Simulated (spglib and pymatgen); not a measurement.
HgI$_{2}$ in Cmc2₁

Space group Cmc2₁ (No. 36); a = 4.966 Å, b = 7.453 Å, c = 13.997 Å, α = 90.00°, β = 90.00°, γ = 90.00°

| atom | site | symmetry | x | y | z |
|---|---|---|---|---|---|
| Hg | 4a | m.. | 0.0000 | 0.3435 | 0.0012 |
| I | 4a | m.. | 0.0000 | 0.6027 | 0.1311 |
| I | 4a | m.. | 0.0000 | 0.0850 | 0.8709 |

In the conventional cell, repeated periodically, the I atom at (0.0000, 0.6027, 0.1311) of the first cell is removed; no atom relaxes.

Q: Which space group has the crystal after this change?

A: Monoclinic, point group m (order 2, from 4), Pearson symbol mP11. Geometry alone; nothing is said of energy. Sites in one of the equivalent settings:

Space group Pm (No. 6); a = 7.4534 Å, b = 4.9659 Å, c = 13.9967 Å, α = β = γ = 90.00°

```csv
atom,site,symmetry,x,y,z
Hg,1b,m,0.8435,0.5000,0.0012
Hg,1b,m,0.1565,0.5000,0.5012
I,1b,m,0.8974,0.5000,0.6311
I,1b,m,0.1027,0.5000,0.1311
I,1b,m,0.4150,0.5000,0.3709
I,1b,m,0.5850,0.5000,0.8709
Hg,1a,m,0.3435,0.0000,0.0012
Hg,1a,m,0.6565,0.0000,0.5012
I,1a,m,0.3973,0.0000,0.6311
I,1a,m,0.9150,0.0000,0.3709
I,1a,m,0.0850,0.0000,0.8709
```

Structure: Materials Project mp-23173, relaxed with DFT. Analysis: spglib and pymatgen, 0.01 Å.
